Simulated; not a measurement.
Species: BeF, net charge 1, singlet state. SMILES: [F][Be+]
Geometry from a B3LYP-D3(BJ)/def2-TZVP optimisation:
```
Be
F 1 1.3229
```
Charge +1, spin multiplicity 1.

Computed values are from the program. Correlated levels leave the core frozen unless marked. Open shells are spin-unrestricted. No spin-orbit coupling. Non-relativistic. CBS marks a two-point X^-3 extrapolation of the correlation energy; Hartree-Fock from the larger set.

Q: What is the T1 diagnostic at CCSD/def2-QZVPPD?

A: 0.015.

Q: What is the vertical electron affinity (to the doublet; negative means unbound) at CCSD(T)/CBS(def2-TZVPPD,def2-QZVPPD)?

A: 8.95 eV.

Q: What is the total energy at CCSD(T)/CBS(def2-TZVPPD,def2-QZVPPD)?

A: -114.1710 Eh.

Q: What is the vertical ionisation energy (to the doublet) at CCSD(T)/CBS(def2-TZVPPD,def2-QZVPPD)?

A: 23.27 eV.
